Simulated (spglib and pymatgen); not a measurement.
Simulated powder pattern, Cu Kα, λ = 1.54184 Å (kinematic, ideal powder, no thermal factors, no anomalous dispersion; the 14 strongest lines at most, above 1 %, up to 2θ = 90°):

```tsv
2θ (°)	I/Imax (%)
28.84	24
32.29	11
35.50	50
35.58	17
41.19	54
41.22	100
41.29	70
46.32	14
46.41	28
67.74	22
75.10	19
75.14	22
89.49	11
89.68	11
```

Q: To which candidate does the pattern belong?
(A) LuZn12, I4/mmm (No. 139), a = b = 8.7659 Å, c = 5.0461 Å, α = β = γ = 90.00°
(B) ZnS, P3m1 (No. 156), a = b = 3.8063 Å, c = 24.9110 Å, α = β = 90.00°, γ = 120.00°
(C) LuZn, Pm-3m (No. 221), a = b = c = 3.4558 Å, α = β = γ = 90.00°
(D) ZnS, F-43m (No. 216), a = b = c = 5.3874 Å, α = β = γ = 90.00°

A: A, LuZn12, I4/mmm (No. 139), a = b = 8.7659 Å, c = 5.0461 Å, α = β = γ = 90.00°

Other candidates: ZnS, DFT-relaxed, Materials Project mp-10695; LuZn, DFT-relaxed, Materials Project mp-11496; ZnS, DFT-relaxed, Materials Project mp-556005.

Structure: Materials Project mp-1104393, relaxed with DFT. By spglib and pymatgen, symprec 0.01 Å.
